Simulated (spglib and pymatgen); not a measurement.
Film: Lu3GaC, Pm-3m (No. 221), a = b = c = 4.6857 Å, α = β = γ = 90.00°.

Substrate: MgO, Fm-3m (No. 225), a = b = c = 4.1940 Å, α = β = γ = 90.00°; face (111).

Q: How well do low-index faces of Lu3GaC match MgO (111)? Give a small common cell within about 3 % in length and 1 % in angle.

A: Several could match; the one computed here: lattice matching after Zur and McGill, cells up to 250 Å², about 3 % in length and 1 % in angle, strain as put on the film; geometry alone, chemistry at the interface ignored.

```json
[
 {"film face": "(001)", "film meshes": "8", "substrate meshes": "23", "area (Å²)": "175.2", "side 1 (Å)": "10.69", "side 2 (Å)": "16.51", "angle (°)": "82.8", "strain 1 (%)": "+2.1", "strain 2 (%)": "-2.3"},
 {"film face": "(110)", "film meshes": "none", "substrate meshes": "–", "area (Å²)": "–", "side 1 (Å)": "–", "side 2 (Å)": "–", "angle (°)": "–", "strain 1 (%)": "–", "strain 2 (%)": "–"},
 {"film face": "(111)", "film meshes": "4", "substrate meshes": "19", "area (Å²)": "144.7", "side 1 (Å)": "12.93", "side 2 (Å)": "12.93", "angle (°)": "60.0", "strain 1 (%)": "-2.5", "strain 2 (%)": "-2.5"},
 {"film face": "(211)", "film meshes": "none", "substrate meshes": "–", "area (Å²)": "–", "side 1 (Å)": "–", "side 2 (Å)": "–", "angle (°)": "–", "strain 1 (%)": "–", "strain 2 (%)": "–"}
]
```

MgO: Structure: Materials Project mp-1265, relaxed with DFT.

The structure is the DFT-relaxed one (GGA, GGA+U or r2SCAN) of Materials Project entry mp-1206912. Worked out with spglib and pymatgen to 0.01 Å.
